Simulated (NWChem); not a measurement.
Atomisation of C$_{3}$H$_{8}$OSi

```
O
C 1 1.3493
C 2 1.3335 1 122.94
H 3 1.0899 2 119.72 1 179.94
H 3 1.0920 4 119.17 2 179.98
H 2 1.0988 3 121.88 4 -0.03
C 1 1.4100 2 116.72 6 -0.32
H 7 1.1079 1 111.26 2 58.98
H 7 1.1079 8 106.80 1 121.58
Si 7 1.8988 8 109.45 9 118.41
H 10 1.4920 7 110.17 8 61.16
H 10 1.4920 11 109.66 7 -121.44
H 10 1.4956 11 109.44 12 -120.05
```
Charge 0, spin multiplicity 1.

All runs are NWChem calculations. Structure: optimised with PBE0/def2-SVP, with no frequency check, so it may be a saddle point. It is one conformer; others weren't searched.

Basis set: def2-SVP. The atomisation energy is electronic alone: no zero-point, thermal, spin-orbit or counterpoise terms. No value is extrapolated to the basis-set limit. Free atoms are single determinants with multiplicities C 3, O 3, Si 3, H 2. Correlated methods freeze the same cores in atoms and molecule, 9 orbitals in all.

The structure started from a generated list of species. The stability of the SCF solutions was not checked. Open-shell Hartree-Fock references start from PBE0 orbitals.

**Question.** Order these methods by the atomisation energy they give, lowest first: HF, BHandHLYP, PBE0, BLYP, PBE, MP2.

**Answer.** HF (858.2 kcal/mol), MP2 (1107.0 kcal/mol), BHandHLYP (1125.6 kcal/mol), BLYP (1149.3 kcal/mol), PBE0 (1160.6 kcal/mol), PBE (1179.8 kcal/mol)
